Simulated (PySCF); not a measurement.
Gas-phase reaction: Ga₂H₆ + 2 C₂H₄ → 2 GaH(CH₃)₂

Method: PySCF energies plus ideal-gas RRHO corrections (1 bar). † marks an energy on the PBE0/def2-TZVP geometry and frequencies; other levels use their own. CCSD(T) freezes the core. 6-31G* has spherical d functions here. All species are closed-shell singlets. B3LYP is the form with VWN-RPA correlation. Ga: all electrons, no relativistic terms. Methyl groups turn as free rotors in GaH(CH₃)₂. Ga₂H₆, GaH(CH₃)₂: computed as isolated molecules; such fragments, hydroxides, amides, oligomers or adducts are transient or little studied in the gas. CCSD(T) isn't extrapolated to the basis-set limit; its ΔH°(298 K) is -182.8 kJ in def2-SVP and -205.0 kJ in def2-TZVPP. The harmonic model lacks anharmonicity and excited electronic states, which grow with temperature; levels with a mode under 35 cm⁻¹ are left out.

```
level               ΔE electronic, kJ  ΔH°(298 K), kJ  ΔS°(298 K), J/K  ΔG°(1600 K), kJ
------------------  -----------------  --------------  ---------------  ---------------
B3LYP/6-31G*                     -240            -213              -97              -50
BLYP/def2-TZVP†                  -196            -174              -95              -19
CCSD(T)/def2-SVP†                -205            -183              -95              -27
PBE/def2-SVP                     -227            -205              -95              -50
PBE/def2-TZVP†                   -230            -208              -95              -53
PBE0/def2-QZVP†                  -246            -225              -95              -69
PBE0/def2-SVP†                   -246            -225              -95              -69
ωB97M-V/def2-TZVP†               -235            -213              -95              -58
ωB97X-V/def2-TZVP†               -244            -222              -95              -67
```
ΔH° is lowest at PBE0/def2-SVP† and highest at BLYP/def2-TZVP†. No reference value is set beside these.
